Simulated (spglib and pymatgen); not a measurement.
Space group Pnma (No. 62); a = 7.398 Å, b = 7.213 Å, c = 9.108 Å, α = 90.00°, β = 90.00°, γ = 90.00°

```csv
atom,site,symmetry,x,y,z
Eu,4c,.m.,0.1107,0.2500,0.4592
Se,4c,.m.,0.2111,0.2500,0.8686
Cl,4c,.m.,0.4501,0.2500,0.3198
O,8d,1,0.1464,0.5748,0.4316
O,4c,.m.,0.2462,0.7500,0.1842
```

Question: Decompose the zone-centre vibrations into irreducible representations and say which are IR or Raman active.

Answer: Point group mmm, 24 atoms in the primitive cell, 72 modes. Γ = 11Ag + 7B1g + 11B2g + 7B3g + 7Au + 11B1u + 7B2u + 11B3u. Acoustic: B1u + B2u + B3u. IR active: 10B1u + 6B2u + 10B3u. Raman active: 11Ag + 7B1g + 11B2g + 7B3g. Silent: 7Au. (Labels as in phonopy's character tables, standard setting.)

Coordinates from mp-639138 of the Materials Project (computed, not measured). Analysis: spglib and pymatgen, 0.01 Å.
